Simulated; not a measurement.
Input (r2SCAN/def2-TZVP):

Input for the program:
```yaml
crystal:
  periodic: [false, false, false]
  atoms:
    - {symbol: Mo, position_ang: [-0.03082647, -0.00983208, -0.34889935]}
    - {symbol: O, position_ang: [0.04880822, 0.04963126, 1.57880544]}
    - {symbol: H, position_ang: [0.90424578, 0.01589724, 2.02332898]}
basis:
  gaussian:
    orbitals: def2-TZVP
hamiltonian:
  xc: {name: r2SCAN}
magnetization: {spin_polarized: true, initial_magnetization: 5}
relax: {f_tol: 0.003, max_steps: 100}
```

Output:

```
Functional definition: r2SCAN
integrals: 0.02 GiB planned
503 factors; their error is unknown
mean field: 0.23 GiB planned
mean field evaluation 1: about -3911.2227 eV, gradient 4.4e1 eV
mean field evaluation 2: about -3817.9722 eV, gradient 1.3e2 eV
mean field evaluation 4: about -3917.7585 eV, gradient 1.6e1 eV
mean field evaluation 8: about -3918.8438 eV, gradient 8.6e-2 eV
mean field evaluation 16: about -3918.8388 eV, gradient 4.9e-5 eV
mean field evaluation 32: about -3917.8923 eV, gradient 7.4e0 eV
mean field -3918.83882611 eV, -144.0146705751 hartree, gradient 4.9e-5 eV, S^2 8.766047; 5 other end points of the search recorded, 0 dependent functions left out
the calculation of the forces begins
reference -3918.83885271 eV, -144.0146715529 hartree; 14, 9 occupied and 63, 68 virtual orbitals, 503 factors
relax step   1: F+E_penalty+E_count = -3918.83882611 eV  Δ(F+E_penalty+E_count) = +0.000e0 eV  max|allowed force component| = 2.284e-1 eV/Å  Δτ_max = 0.0000 Å  (94 SCF iters, accepted)
these checks for a lower state are left out or cut short: starts, cluster_reference, orbital_swaps, neighbouring_geometries, increment
integrals: 0.02 GiB planned
503 factors; their error is unknown
mean field: 0.23 GiB planned
mean field -3918.84075870 eV, -144.0147415964 hartree, gradient 1.2e-5 eV, S^2 8.765680; 0 other end points of the search recorded, 0 dependent functions left out
the calculation of the forces begins
reference -3918.84078522 eV, -144.0147425712 hartree; 14, 9 occupied and 63, 68 virtual orbitals, 503 factors
relax step   2: F+E_penalty+E_count = -3918.84075870 eV  Δ(F+E_penalty+E_count) = -1.933e-3 eV  max|allowed force component| = 5.484e-2 eV/Å  Δτ_max = 0.0097 Å  (36 SCF iters, accepted)
these checks for a lower state are left out or cut short: starts, cluster_reference, orbital_swaps, neighbouring_geometries, increment
integrals: 0.02 GiB planned
503 factors; their error is unknown
mean field: 0.23 GiB planned
mean field -3918.84109481 eV, -144.0147539483 hartree, gradient 1.2e-5 eV, S^2 8.765649; 0 other end points of the search recorded, 0 dependent functions left out
the calculation of the forces begins
reference -3918.84112129 eV, -144.0147549216 hartree; 14, 9 occupied and 63, 68 virtual orbitals, 503 factors
relax step   3: F+E_penalty+E_count = -3918.84109481 eV  Δ(F+E_penalty+E_count) = -3.361e-4 eV  max|allowed force component| = 3.156e-2 eV/Å  Δτ_max = 0.0062 Å  (36 SCF iters, accepted)
these checks for a lower state are left out or cut short: starts, cluster_reference, orbital_swaps, neighbouring_geometries, increment
integrals: 0.02 GiB planned
503 factors; their error is unknown
mean field: 0.23 GiB planned
mean field -3918.84115434 eV, -144.0147561361 hartree, gradient 1.3e-5 eV, S^2 8.765828; 0 other end points of the search recorded, 0 dependent functions left out
the calculation of the forces begins
reference -3918.84118081 eV, -144.0147571087 hartree; 14, 9 occupied and 63, 68 virtual orbitals, 503 factors
relax step   4: F+E_penalty+E_count = -3918.84115434 eV  Δ(F+E_penalty+E_count) = -5.953e-5 eV  max|allowed force component| = 2.431e-2 eV/Å  Δτ_max = 0.0049 Å  (36 SCF iters, accepted)
these checks for a lower state are left out or cut short: starts, cluster_reference, orbital_swaps, neighbouring_geometries, increment
integrals: 0.02 GiB planned
503 factors; their error is unknown
mean field: 0.23 GiB planned
mean field evaluation 64: about -3918.8412 eV, gradient 1.4e-5 eV
mean field -3918.84117226 eV, -144.0147567945 hartree, gradient 1.3e-5 eV, S^2 8.765759; 0 other end points of the search recorded, 0 dependent functions left out
the calculation of the forces begins
reference -3918.84119872 eV, -144.0147577672 hartree; 14, 9 occupied and 63, 68 virtual orbitals, 503 factors
relax step   5: F+E_penalty+E_count = -3918.84117226 eV  Δ(F+E_penalty+E_count) = -1.791e-5 eV  max|allowed force component| = 1.971e-4 eV/Å  Δτ_max = 0.0013 Å  (36 SCF iters, accepted)
integrals: 0.02 GiB planned
503 factors; their error is unknown
mean field: 0.23 GiB planned
mean field evaluation 96: about -3918.6545 eV, gradient 5.2e0 eV
mean field -3918.84117226 eV, -144.0147567945 hartree, gradient 4.5e-5 eV, S^2 8.765759; 4 other end points of the search recorded, 0 dependent functions left out
the calculation of the forces begins
reference -3918.84119872 eV, -144.0147577672 hartree; 14, 9 occupied and 63, 68 virtual orbitals, 503 factors
Total energy: -3918.84119872 eV, -144.0147577672 hartree
Atom 0 at    -0.021650    -0.009909    -0.335535 Å, force     0.000053     0.000003     0.000171 eV/Å
Atom 1 at     0.037514     0.050454     1.584311 Å, force    -0.000197     0.000007    -0.000135 eV/Å
Atom 2 at     0.906364     0.015151     2.004458 Å, force     0.000143    -0.000009    -0.000036 eV/Å
Dipole moment:     0.190257    -0.022797    -0.361964 e Å
```

The spin state was set by rule; other spins were not relaxed.
